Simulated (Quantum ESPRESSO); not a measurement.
```xyz
4
Lattice="2.6943 0.0000 0.0000 -1.3471 2.3333 0.0000 0.0000 0.0000 4.3760" Properties=species:S:1:pos:R:3 pbc="T T T"
Be     0.0000     1.5555     0.0407
Be     1.3471     0.7778     2.2287
O      0.0000     1.5555     1.6512
O      1.3471     0.7778     3.8393
```
The cell was made here from a computed Materials Project entry: Be1 and its equivalents moved by 0.04 Å along (0.00, 0.00, 1.00), space group kept. The parent is BeO in P6₃mc. Stability against distortions was not tested.

A lattice sum over point charges, one formal value an element (Be +2, O -2), with no Sternheimer factor, costs far less than a self-consistent run. Taken along the main axis of each site's self-consistent tensor, it gives:

| site | V along that axis, point charges (a.u.) |
|---|---|
| O (atoms 3, 4) | 0.021 |

Q: How do the values of a PBE PAW density (pw.x of a modified build of Quantum ESPRESSO, JTH datasets) with the all-electron reconstruction of Petrilli and co-workers compare?

A: 
| site | Vzz, PAW (a.u.) | PAW over point charges |
|---|---|---|
| O | 0.023 | 1.1 |
  Cores are frozen. Against all-electron runs on small test molecules, this scheme's |Vzz| missed by −2 to +6 % on O.
